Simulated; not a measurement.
Space group Fm-3m (No. 225); a = b = c = 4.856 Å, α = β = γ = 90.00°

```csv
atom,site,symmetry,x,y,z
Si,4a,m-3m,0.0000,0.0000,0.0000
Ru,4b,m-3m,0.5000,0.5000,0.5000
```

Task: Generate every atomic position in the conventional cell.

Result: 8 atoms, in fractional coordinates:

```json
[
 {"atom": "Si", "x": "0.0000", "y": "0.0000", "z": "0.0000"},
 {"atom": "Si", "x": "0.0000", "y": "0.5000", "z": "0.5000"},
 {"atom": "Si", "x": "0.5000", "y": "0.0000", "z": "0.5000"},
 {"atom": "Si", "x": "0.5000", "y": "0.5000", "z": "0.0000"},
 {"atom": "Ru", "x": "0.0000", "y": "0.0000", "z": "0.5000"},
 {"atom": "Ru", "x": "0.0000", "y": "0.5000", "z": "0.0000"},
 {"atom": "Ru", "x": "0.5000", "y": "0.0000", "z": "0.0000"},
 {"atom": "Ru", "x": "0.5000", "y": "0.5000", "z": "0.5000"}
]
```

Relaxed structure: r2SCAN, not spin-polarised, no dispersion term. The cell is a decorated prototype, which may or may not be a known phase. Worked out with spglib and pymatgen to 0.01 Å.
